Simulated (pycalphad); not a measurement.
**Solubility of Mg in fcc Cu**

All values are pycalphad results on the COST 507 light-alloy database (1999) (1 atm), not direct measurements. The database dates from 1999; later assessments differ in places, in temperatures and in the compounds included. Diffusion is slow at the low end, where real alloys seldom reach equilibrium.

Each column gives the Mg content (wt.%) of the matrix in two-phase equilibrium with that one phase alone, all others suspended, so the columns of phases that are not stable there are metastable solubilities; "dissolved" means that the alloy named is a single phase.

| T (°C) | against LAVES_C15 | stable phases of Cu-6.323Mg (wt.%) |
|---|---|---|
| 77 | 0.14 | fcc + LAVES_C15 |
| 207 | 0.48 | fcc + LAVES_C15 |
| 327 | 0.94 | fcc + LAVES_C15 |
| 447 | 1.5 | fcc + LAVES_C15 |
| 577 | 2.1 | fcc + LAVES_C15 |
| 707 | 2.7 | fcc + LAVES_C15 |
| 827 | 3.2 | fcc + liquid |

**Question.** Fit ln x(Mg) against 1/T for the solubility against LAVES_C15 (mole fractions, points under 5 at.%).

**Answer.** The slope gives Q ≈ 13 kJ per mole of dissolved Mg, with a prefactor of about 0.34; the line misses the points by up to 0.44 %.

Database names, with the compositions (at.%) that they take in these runs: LAVES_C15: Cu 67-71 Mg 29-33.
